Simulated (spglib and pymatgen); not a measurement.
Space group P2₁/c (No. 14); a = 5.323 Å, b = 12.569 Å, c = 6.821 Å, α = 90.00°, β = 112.96°, γ = 90.00°

```
atom  site  symmetry       x       y       z
----  ----  --------  ------  ------  ------
Gd      4e         1  0.3615  0.0524  0.2006
Mo      4e         1  0.0779  0.3569  0.1303
O       4e         1  0.2359  0.6532  0.0894
O       4e         1  0.3058  0.4342  0.0394
O       4e         1  0.1926  0.2246  0.2059
O       4e         1  0.0059  0.4306  0.3357
F       4e         1  0.4509  0.9019  0.0351
```

Question: Which lines does a powder of this crystal give with Cu Kα radiation (λ = 1.54184 Å)?

Answer: Simulated powder pattern, Cu Kα, λ = 1.54184 Å (kinematic, ideal powder, no thermal factors, no anomalous dispersion; the 30 strongest lines at most, above 1 %, up to 2θ = 90°):

| 2θ (°) | d (Å) | I/Imax (%) | hkl |
|---|---|---|---|
| 14.09 | 6.284 | 74 | (020) |
| 19.44 | 4.566 | 41 | (110)+(-1 1 1) |
| 23.01 | 3.865 | 100 | (-1 2 1)+(120) |
| 25.56 | 3.485 | 27 | (031) |
| 27.10 | 3.291 | 50 | (-1 0 2) |
| 28.02 | 3.185 | 82 | (-1 3 1)+(130) |
| 28.03 | 3.184 | 82 | (111)+(-1 1 2) |
| 28.42 | 3.140 | 16 | (002) |
| 29.32 | 3.046 | 20 | (012) |
| 30.67 | 2.915 | 54 | (121)+(-1 2 2) |
| 31.85 | 2.810 | 35 | (041) |
| 33.89 | 2.645 | 27 | (-1 4 1)+(140) |
| 34.45 | 2.604 | 42 | (-2 1 1) |
| 35.73 | 2.513 | 11 | (032) |
| 40.32 | 2.237 | 14 | (150)+(-1 5 1) |
| 42.75 | 2.115 | 20 | (-2 3 2)+(230) |
| 45.24 | 2.004 | 30 | (211)+(-2 1 3) |
| 45.65 | 1.987 | 25 | (061) |
| 47.04 | 1.932 | 33 | (-2 2 3)+(221) |
| 47.19 | 1.926 | 11 | (160)+(-1 6 1) |
| 48.62 | 1.873 | 12 | (033) |
| 49.51 | 1.841 | 25 | (-1 4 3)+(142) |
| 52.13 | 1.755 | 46 | (250)+(-2 5 2) |
| 53.92 | 1.700 | 12 | (-1 0 4) |
| 54.42 | 1.686 | 15 | (-1 7 1)+(170) |
| 54.44 | 1.685 | 23 | (152) |
| 54.45 | 1.685 | 16 | (113)+(-1 1 4) |
| 56.83 | 1.620 | 30 | (-3 1 3)+(-3 3 2) |
| 60.08 | 1.540 | 14 | (-1 6 3)+(162) |
| 79.74 | 1.203 | 11 | (-4 4 1)+(-4 4 3) |

Coordinates from mp-555179 of the Materials Project (computed, not measured). Analysis: spglib and pymatgen, 0.01 Å.
